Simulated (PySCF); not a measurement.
Gas-phase reaction: Si(OH)4 → SiH4 + 2 O2

Energies from PySCF, thermal terms from the rigid-rotor harmonic-oscillator model, ideal gas at 1 bar. † marks an energy on the PBE0/def2-TZVP geometry and frequencies. CCSD(T) freezes the core. Open shells (unrestricted): O2 (multiplicity 3); the rest are closed-shell singlets. CCSD(T) isn't extrapolated to the basis-set limit.

PBE0/def2-SVP† gives ΔH°(298 K) = 1174 kJ.

Problem. What do PBE/def2-TZVP†, r2SCAN/def2-TZVP†, CCSD(T)/def2-SVP† give?

Solution. PBE/def2-TZVP†: 1208 kJ; r2SCAN/def2-TZVP†: 1263 kJ; CCSD(T)/def2-SVP†: 1177 kJ. For scale, ΔH°(298 K) is 1174 kJ at this level, 1320 kJ at ωB97M-V/def2-TZVP†, and runs from 1090 to 1669 kJ over the 20 levels computed.
